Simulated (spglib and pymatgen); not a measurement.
Space group Cmcm (No. 63); a = 8.951 Å, b = 18.709 Å, c = 5.412 Å, α = β = γ = 90.00°

```csv
atom,site,symmetry,x,y,z
Dy,4c,m2m,0.0000,0.1272,0.2500
Fe,8d,-1,0.2500,0.2500,0.0000
Fe,8e,2..,0.2461,0.0000,0.0000
Fe,8g,..m,0.2530,0.3747,0.2500
Sn,8g,..m,0.3373,0.1244,0.2500
Sn,4c,m2m,0.0000,0.0431,0.7500
Sn,4c,m2m,0.0000,0.4579,0.2500
Sn,4c,m2m,0.0000,0.2113,0.7500
Sn,4c,m2m,0.0000,0.2943,0.2500
```

### Question
List the spots of the zero-order Laue zone for the beam along [210].

### Answer
one of each Friedel pair, out to 0.62 1/Å (kinematic intensities, thin crystal, no double diffraction; above 0.5 % of the strongest):

```tsv
hkl	g (1/Å)	d (Å)	I (%)
2 -4 0	0.309	3.234	0.9
002	0.370	2.706	100
2 -4 2	0.482	2.075	54
2 -4 -2	0.482	2.075	54
4 -8 0	0.619	1.617	2.9
```

Structure: Materials Project mp-1194528, relaxed with DFT. Analysis: spglib and pymatgen, 0.01 Å.
